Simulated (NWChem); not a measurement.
System: C$_{3}$H$_{4}$F$_{2}$Si; SMILES FC1(C=C[SiH2]1)F

The following NWChem deck was run.

```
start job
memory heap 200 mb stack 900 mb global 1100 mb
geometry units angstroms noautosym nocenter noautoz
  F     -0.181349    -1.456523     1.099039
  C     -0.005409    -0.652168     0.000000
  F     -0.181349    -1.456523    -1.099039
  C      1.328042     0.064101     0.000000
  C      1.042336     1.382988     0.000000
  Si    -0.814731     1.112896     0.000000
  H      2.298130    -0.436041     0.000000
  H      1.764557     2.192858     0.000000
  H     -1.575807     1.516214    -1.213726
  H     -1.575807     1.516214     1.213726
end
basis spherical
  F library def2-svp
  C library def2-svp
  Si library def2-svp
  H library def2-svp
end
dft
  xc b3lyp
  iterations 150
end
cosmo
  do_cosmo_smd true
  solvent acetone
end
task dft energy
```

All runs use the structure optimised with B3LYP/6-31G* (spherical d). B3LYP is NWChem's, with the RPA form of VWN correlation. Solvent: acetone.

Level: B3LYP/def2-SVP with SMD (1 M gas to 1 M solution), gas-phase geometry. Reactions with the solvent are ignored.

### Question
Give the results of this calculation. (B3LYP/def2-SVP, SMD on the gas-phase geometry.) Quantities: solvation free energy (kcal/mol); cavity-dispersion-structure term (kcal/mol); dipole in solution (D).

### Answer
The solvation free energy (kcal/mol) comes out as -2.7, the cavity-dispersion-structure term (kcal/mol) comes out as 0.5 and the dipole in solution (D) comes out as 2.92.
